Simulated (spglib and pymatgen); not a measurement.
Here is the system:

```
Cr3RhN
1.0
    3.81940     0.00000     0.00000
    0.00000     3.81940     0.00000
    0.00000     0.00000     3.81940
Cr Rh N
3 1 1
Direct
  0.50000   0.00000   0.50000
  0.00000   0.50000   0.50000
  0.50000   0.50000   0.00000
  0.00000   0.00000   0.00000
  0.50000   0.50000   0.50000
```

**Question.** What is the symmetry of this crystal? Give space group, standard cell and sites.

**Answer.** Cubic, point group m-3m, Pearson symbol cP5, anti-perovskite structure; the primitive cell holds 5 atoms. Sites, in one of the equivalent choices of origin:

Space group Pm-3m (No. 221); a = b = c = 3.8194 Å, α = β = γ = 90.00°

| atom | site | symmetry | x | y | z |
|---|---|---|---|---|---|
| Cr | 3c | 4/mm.m | 0.0000 | 0.5000 | 0.5000 |
| Rh | 1a | m-3m | 0.0000 | 0.0000 | 0.0000 |
| N | 1b | m-3m | 0.5000 | 0.5000 | 0.5000 |

Structure: Materials Project mp-21244, relaxed with DFT. By spglib and pymatgen, symprec 0.01 Å.
